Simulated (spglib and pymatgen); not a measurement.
Simulated powder pattern, Co Kα, λ = 1.79026 Å (kinematic, ideal powder, no thermal factors, no anomalous dispersion; the 14 strongest lines at most, above 1 %, up to 2θ = 90°):

```json
[
 {"2θ (°)": "22.69", "I/Imax (%)": "28"},
 {"2θ (°)": "23.09", "I/Imax (%)": "48"},
 {"2θ (°)": "32.60", "I/Imax (%)": "100"},
 {"2θ (°)": "39.85", "I/Imax (%)": "66"},
 {"2θ (°)": "46.56", "I/Imax (%)": "18"},
 {"2θ (°)": "52.40", "I/Imax (%)": "9.5"},
 {"2θ (°)": "54.02", "I/Imax (%)": "32"},
 {"2θ (°)": "59.33", "I/Imax (%)": "13"},
 {"2θ (°)": "63.43", "I/Imax (%)": "11"},
 {"2θ (°)": "67.79", "I/Imax (%)": "22"},
 {"2θ (°)": "72.35", "I/Imax (%)": "12"},
 {"2θ (°)": "74.51", "I/Imax (%)": "19"},
 {"2θ (°)": "82.94", "I/Imax (%)": "9.3"},
 {"2θ (°)": "85.93", "I/Imax (%)": "13"}
]
```

Problem. Which structure gives this pattern?
A) KAg2AsO4, I-42m (No. 121), a = b = 6.0075 Å, c = 7.2086 Å, α = β = γ = 90.00°
B) KAs4BrO6, P6/mmm (No. 191), a = b = 5.3472 Å, c = 9.2311 Å, α = β = 90.00°, γ = 120.00°
C) KAsH2O4, Fdd2 (No. 43), a = 10.9508 Å, b = 11.1003 Å, c = 7.3404 Å, α = β = γ = 90.00°
D) KAs4ClO6, P6/mmm (No. 191), a = b = 5.2533 Å, c = 8.9458 Å, α = β = 90.00°, γ = 120.00°

Solution. D, KAs4ClO6, P6/mmm (No. 191), a = b = 5.2533 Å, c = 8.9458 Å, α = β = 90.00°, γ = 120.00°

Other candidates: KAs4BrO6, DFT-relaxed, Materials Project mp-23083; KAsH2O4, DFT-relaxed, Materials Project mp-1223579; KAg2AsO4, DFT-relaxed, Materials Project mp-12015.

Coordinates from mp-556233 of the Materials Project (computed, not measured). By spglib and pymatgen, symprec 0.01 Å.
